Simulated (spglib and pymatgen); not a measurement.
# CsYbF₃: one structure

Space group Pm-3m (No. 221); a = b = c = 4.509 Å, α = β = γ = 90.00°

```tsv
atom	site	symmetry	x	y	z
Cs	1a	m-3m	0.0000	0.0000	0.0000
Yb	1b	m-3m	0.5000	0.5000	0.5000
F	3c	4/mm.m	0.0000	0.5000	0.5000
```

Compute the powder pattern for Fe Kα radiation (λ = 1.93735 Å).

Simulated powder pattern, Fe Kα, λ = 1.93735 Å (kinematic, ideal powder, no thermal factors, no anomalous dispersion; the 30 strongest lines at most, above 1 %, up to 2θ = 90°):

```csv
2θ (°),d (Å),I/Imax (%),hkl
24.81,4.509,5.7,(100)
35.38,3.188,100,(110)
50.89,2.254,31,(200)
57.42,2.016,2.9,(210)
63.51,1.841,41,(211)
74.84,1.594,20,(220)
80.26,1.503,1.4,(221)+(300)
85.59,1.426,20,(310)
```

Structure: Materials Project mp-8398, relaxed with DFT. (spglib and pymatgen; tolerance 0.01 Å.)
